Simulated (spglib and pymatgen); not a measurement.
La₃BeVS₇: one structure

```
CELL_PARAMETERS angstrom
     10.19545     0.00000     0.00000
     -5.09773     8.82952     0.00000
      0.00000     0.00000     5.94882
ATOMIC_POSITIONS crystal
  La 0.13700 0.38847 0.24720
  La 0.74853 0.13700 0.74720
  La 0.61153 0.74853 0.24720
  La 0.86300 0.61153 0.74720
  La 0.25147 0.86300 0.24720
  La 0.38847 0.25147 0.74720
  Be 0.33333 0.66667 0.66072
  Be 0.66667 0.33333 0.16072
  V  0.00000 0.00000 0.01694
  V  0.00000 0.00000 0.51694
  S  0.07612 0.21739 0.76790
  S  0.85873 0.07612 0.26790
  S  0.78261 0.85873 0.76790
  S  0.92388 0.78261 0.26790
  S  0.14127 0.92388 0.76790
  S  0.21739 0.14127 0.26790
  S  0.40494 0.51797 0.53132
  S  0.88697 0.40494 0.03132
  S  0.48203 0.88697 0.53132
  S  0.59506 0.48203 0.03132
  S  0.11303 0.59506 0.53132
  S  0.51797 0.11303 0.03132
  S  0.33333 0.66667 0.01392
  S  0.66667 0.33333 0.51392
```

Convert this structure to an XYZ file.


```xyz
24
Lattice="10.1955 0.0000 0.0000 -5.0977 8.8295 0.0000 0.0000 0.0000 5.9488" Properties=species:S:1:pos:R:3 pbc="T T T"
La    -0.5835     3.4300     1.4705
La     6.9332     1.2096     4.4450
La     2.4190     6.6092     1.4705
La     5.6813     5.3995     4.4450
La    -1.8355     7.6199     1.4705
La     2.6787     2.2204     4.4450
Be     0.0000     5.8863     3.9305
Be     5.0977     2.9432     0.9561
V      0.0000     0.0000     0.1008
V      0.0000     0.0000     3.0752
S     -0.3321     1.9194     4.5681
S      8.3671     0.6721     1.5937
S      3.6015     7.5822     4.5681
S      5.4298     6.9101     1.5937
S     -3.2694     8.1574     4.5681
S      1.4962     1.2473     1.5937
S      1.4881     4.5734     3.1607
S      6.9788     3.5754     0.1863
S      0.3930     7.8315     3.1607
S      3.6097     4.2561     0.1863
S     -1.8811     5.2541     3.1607
S      4.7047     0.9980     0.1863
S      0.0000     5.8863     0.0828
S      5.0977     2.9432     3.0572
```

Coordinates from mp-1191498 of the Materials Project (computed, not measured). Analysis: spglib and pymatgen, 0.01 Å.
